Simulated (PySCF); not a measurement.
Gas-phase reaction: 2 BCl₂ + 2 NH₃ → 2 HBNH + H₂ + 4 Cl

Energies from PySCF, thermal terms from the rigid-rotor harmonic-oscillator model, ideal gas at 1 bar. † marks an energy on the PBE0/def2-TZVP geometry and frequencies. CCSD(T) freezes the core. Open shells (unrestricted): BCl₂ (multiplicity 2), Cl (multiplicity 2); the rest are closed-shell singlets. Spin-orbit splitting is ignored; it lowers the true energy and changes the entropy of Cl. B3LYP is the form with VWN-RPA correlation. HBNH: computed as isolated molecules; such fragments, hydroxides, amides, oligomers or adducts are transient or little studied in the gas. CCSD(T) isn't extrapolated to the basis-set limit.

ωB97M-V/def2-TZVP† gives ΔH°(298 K) = 737 kJ.

Task: What do CCSD(T)/def2-TZVPP†, B3LYP/def2-TZVP†, LDA/def2-TZVP† give?

Result: CCSD(T)/def2-TZVPP†: 709 kJ; B3LYP/def2-TZVP†: 687 kJ; LDA/def2-TZVP†: 958 kJ. For scale, ΔH°(298 K) is 737 kJ at this level, 748 kJ at ωB97X-V/def2-TZVP†, and runs from 483 to 958 kJ over the 20 levels computed.
